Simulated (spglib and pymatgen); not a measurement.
Given:

```
CELL_PARAMETERS angstrom
      4.13753     0.00000     0.00000
      0.00000     4.13753     0.00000
      0.00000     0.00000     4.13753
ATOMIC_POSITIONS crystal
  Lu 0.00000 0.00000 0.00000
  B  0.50000 0.50000 0.50000
  Rh 0.00000 0.50000 0.50000
  Rh 0.50000 0.00000 0.50000
  Rh 0.50000 0.50000 0.00000
```

### Question
What is the symmetry of this crystal? Give space group, standard cell and sites.

### Answer
Cubic, point group m-3m, Pearson symbol cP5, cubic perovskite structure; the primitive cell holds 5 atoms. Sites, in one of the equivalent choices of origin:

Space group Pm-3m (No. 221); a = b = c = 4.138 Å, α = β = γ = 90.00°

| atom | site | symmetry | x | y | z |
|---|---|---|---|---|---|
| Lu | 1a | m-3m | 0.0000 | 0.0000 | 0.0000 |
| B | 1b | m-3m | 0.5000 | 0.5000 | 0.5000 |
| Rh | 3c | 4/mm.m | 0.0000 | 0.5000 | 0.5000 |

The structure is the DFT-relaxed one (GGA, GGA+U or r2SCAN) of Materials Project entry mp-3717. Worked out with spglib and pymatgen to 0.01 Å.
